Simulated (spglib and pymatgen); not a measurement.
```cif
data_Al16Mg8
_chemical_formula_sum 'Mg8 Al16'
_space_group_name_H-M_alt 'I41/amd :1'
_space_group_IT_number 141
_space_group_name_Hall 'I 4bw 2bw -1bw'
_cell_length_a 4.11578
_cell_length_b 4.11578
_cell_length_c 26.13663
_cell_angle_alpha 90.000
_cell_angle_beta 90.000
_cell_angle_gamma 90.000
loop_
_atom_site_label
_atom_site_type_symbol
_atom_site_symmetry_multiplicity
_atom_site_Wyckoff_symbol
_atom_site_fract_x
_atom_site_fract_y
_atom_site_fract_z
_atom_site_occupancy
Mg1 Mg 8 e 0.00000 0.00000 0.08151 1
Al1 Al 8 e 0.00000 0.00000 0.25029 1
Al2 Al 8 e 0.00000 0.00000 0.41954 1
```

Problem. Do the factor-group analysis of the Γ-point phonons.

Solution. Point group 4/mmm, 12 atoms in the primitive cell, 36 modes. Γ = 3A1g + 3B1g + 6Eg + 3A2u + 3B2u + 6Eu. Acoustic: A2u + Eu. IR active: 2A2u + 5Eu. Raman active: 3A1g + 3B1g + 6Eg. Silent: 3B2u. (Labels as in phonopy's character tables, standard setting.)

Coordinates from mp-1102064 of the Materials Project (computed, not measured). By spglib and pymatgen, symprec 0.01 Å.
